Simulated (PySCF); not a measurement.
Gas-phase reaction: 2 SnH₂ + C₂H₆ + 2 C₃H₇ (i-propyl) ⇌ 2 Sn(CH₃)₄

Method: PySCF energies (xtb for GFN2) plus ideal-gas RRHO corrections (1 bar). † marks an energy on the PBE0/def2-TZVP geometry and frequencies; other levels use their own. MP2 freezes the core. Open shells (unrestricted): C₃H₇ (i-propyl) (multiplicity 2); the rest are closed-shell singlets. GFN2 has no spin-polarisation term. B3LYP is the form with VWN-RPA correlation. Sn: scalar-relativistic def2 core potential, no spin-orbit coupling. SnH₂: computed as isolated molecules; such fragments, hydroxides, amides, oligomers or adducts are transient or little studied in the gas. MP2 isn't extrapolated to the basis-set limit.

GFN2-xTB gives ΔH°(298 K) = -3 kJ.

Problem. What do B3LYP/def2-TZVP†, ωB97X-V/def2-TZVP†, MP2/def2-SVP† give?

Solution. B3LYP/def2-TZVP†: -479 kJ; ωB97X-V/def2-TZVP†: -593 kJ; MP2/def2-SVP†: -566 kJ. For scale, ΔH°(298 K) is -3 kJ at this level, -588 kJ at ωB97M-V/def2-TZVP†, and runs from -683 to -3 kJ over the 16 levels computed († marks an energy on the PBE0/def2-TZVP geometry).
